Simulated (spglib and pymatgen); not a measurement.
Data:

```cif
data_Ag4Cu4F12
_chemical_formula_sum 'Cu4 Ag4 F12'
_space_group_name_H-M_alt 'P 1'
_space_group_IT_number 1
_cell_length_a 5.64557
_cell_length_b 5.66194
_cell_length_c 8.03959
_cell_angle_alpha 89.461
_cell_angle_beta 89.742
_cell_angle_gamma 88.839
loop_
_space_group_symop_operation_xyz
  'x, y, z'
loop_
_atom_site_label
_atom_site_type_symbol
_atom_site_fract_x
_atom_site_fract_y
_atom_site_fract_z
_atom_site_occupancy
Cu1 Cu 0.00000 0.50000 0.00000 1
Cu2 Cu 0.50000 0.00000 0.00000 1
Cu3 Cu 0.00000 0.50000 0.50000 1
Cu4 Cu 0.50000 0.00000 0.50000 1
Ag1 Ag 0.47330 0.50760 0.74990 1
Ag2 Ag 0.52670 0.49240 0.25010 1
Ag3 Ag 0.97380 0.99760 0.75040 1
Ag4 Ag 0.02620 0.00240 0.24960 1
F1 F 0.71350 0.71320 0.96020 1
F2 F 0.28650 0.28680 0.03980 1
F3 F 0.79870 0.22530 0.03350 1
F4 F 0.20130 0.77470 0.96650 1
F5 F 0.71560 0.71660 0.54180 1
F6 F 0.28440 0.28340 0.45820 1
F7 F 0.77300 0.20010 0.46680 1
F8 F 0.22700 0.79990 0.53320 1
F9 F 0.01980 0.42950 0.73740 1
F10 F 0.98020 0.57050 0.26260 1
F11 F 0.50500 0.07450 0.76220 1
F12 F 0.49500 0.92550 0.23780 1
```

Question: What is the symmetry of this crystal? Give space group, standard cell and sites.

Answer: Triclinic, point group -1, Pearson symbol aP20; the primitive cell holds 20 atoms. Sites, in one of the equivalent choices of origin:

Space group P-1 (No. 2); a = 5.646 Å, b = 5.662 Å, c = 8.040 Å, α = 89.46°, β = 89.74°, γ = 88.84°

```
atom  site  symmetry       x       y       z
----  ----  --------  ------  ------  ------
Cu      1c        -1  0.0000  0.5000  0.0000
Cu      1d        -1  0.5000  0.0000  0.0000
Cu      1g        -1  0.0000  0.5000  0.5000
Cu      1f        -1  0.5000  0.0000  0.5000
Ag      2i         1  0.5267  0.4924  0.2501
Ag      2i         1  0.0262  0.0024  0.2496
F       2i         1  0.2865  0.2868  0.0398
F       2i         1  0.7987  0.2253  0.0335
F       2i         1  0.2844  0.2834  0.4582
F       2i         1  0.7730  0.2001  0.4668
F       2i         1  0.0198  0.4295  0.7374
F       2i         1  0.5050  0.0745  0.7622
```

Coordinates from mp-1188802 of the Materials Project (computed, not measured). Worked out with spglib and pymatgen to 0.01 Å.
